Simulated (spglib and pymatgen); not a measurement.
```cif
data_Pt4Si4Sm2
_chemical_formula_sum 'Sm2 Si4 Pt4'
_space_group_name_H-M_alt 'P4/nmm :1'
_space_group_IT_number 129
_space_group_name_Hall 'P 4ab 2ab -1ab'
_cell_length_a 4.21017
_cell_length_b 4.21017
_cell_length_c 9.86681
_cell_angle_alpha 90.000
_cell_angle_beta 90.000
_cell_angle_gamma 90.000
loop_
_space_group_symop_operation_xyz
  'x, y, z'
  '-y+1/2, x+1/2, z'
  '-x, -y, z'
  'y+1/2, -x+1/2, z'
  'x+1/2, -y+1/2, -z'
  '-y, -x, -z'
  '-x+1/2, y+1/2, -z'
  'y, x, -z'
  '-x+1/2, -y+1/2, -z'
  'y, -x, -z'
  'x+1/2, y+1/2, -z'
  '-y, x, -z'
  '-x, y, z'
  'y+1/2, x+1/2, z'
  'x, -y, z'
  '-y+1/2, -x+1/2, z'
loop_
_atom_site_label
_atom_site_type_symbol
_atom_site_symmetry_multiplicity
_atom_site_Wyckoff_symbol
_atom_site_fract_x
_atom_site_fract_y
_atom_site_fract_z
_atom_site_occupancy
Sm1 Sm 2 c 0.50000 0.00000 0.25551 1
Si1 Si 2 c 0.00000 0.50000 0.13311 1
Si2 Si 2 b 0.50000 0.50000 0.50000 1
Pt1 Pt 2 c 0.00000 0.50000 0.37761 1
Pt2 Pt 2 a 0.00000 0.00000 0.00000 1
```

Do the factor-group analysis of the Γ-point phonons.

Point group 4/mmm, 10 atoms in the primitive cell, 30 modes. Γ = 3A1g + 2B1g + 5Eg + 5A2u + 5Eu. Acoustic: A2u + Eu. IR active: 4A2u + 4Eu. Raman active: 3A1g + 2B1g + 5Eg. Silent: none. (Labels as in phonopy's character tables, standard setting.)

State what symmetry allows for the dielectric, piezoelectric and elastic tensors.


```
Quantity                                                                                Value
------------------------  -------------------------------------------------------------------
Point group                                                                             4/mmm
Centre of inversion                                                                       yes
Chiral (Sohncke) group                                                                     no
Spontaneous polarisation                                                            forbidden
Dielectric tensor                                       2 independent; non-zero ε11, ε22, ε33
Piezoelectric tensor                                                                 all zero
Elastic tensor            6 independent; non-zero C11, C12, C13, C22, C23, C33, C44, C55, C66
```

(Cartesian frame: a along x, b in the xy plane; Voigt indices.)

Coordinates from mp-10298 of the Materials Project (computed, not measured). Analysis: spglib and pymatgen, 0.01 Å.
